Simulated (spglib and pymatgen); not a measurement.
**Nd2InGe2 in P4/mbm**

Space group P4/mbm (No. 127); a = b = 7.5712 Å, c = 4.3279 Å, α = β = γ = 90.00°

```
atom  site  symmetry       x       y       z
----  ----  --------  ------  ------  ------
Nd      4h      m.2m  0.1803  0.3197  0.5000
In      2a     4/m..  0.0000  0.0000  0.0000
Ge      4g      m.2m  0.3831  0.1169  0.0000
```

Describe the stacking of atomic layers parallel to (101) and the surface mesh of an ideal cut.

Surface mesh 7.571 Å × 8.721 Å, angle 90.0°, area 66.03 Å². The stacking repeats (up to a lateral shift) every 3.757 Å. Layers (atoms within 0.1 Å grouped), per mesh:

```
layer  height (Å)  atoms  gap to next (Å)
-----  ----------  -----  ---------------
1            0.00     Nd             0.24
2            0.24     Ge             0.44
3            0.68     In             0.44
4            1.12     Ge             0.24
5            1.35     Nd             0.52
6            1.88     Nd             0.24
7            2.12     Ge             0.44
8            2.56     In             0.44
9            3.00     Ge             0.24
10           3.23     Nd             0.52
```

Coordinates from mp-20575 of the Materials Project (computed, not measured). Worked out with spglib and pymatgen to 0.01 Å.
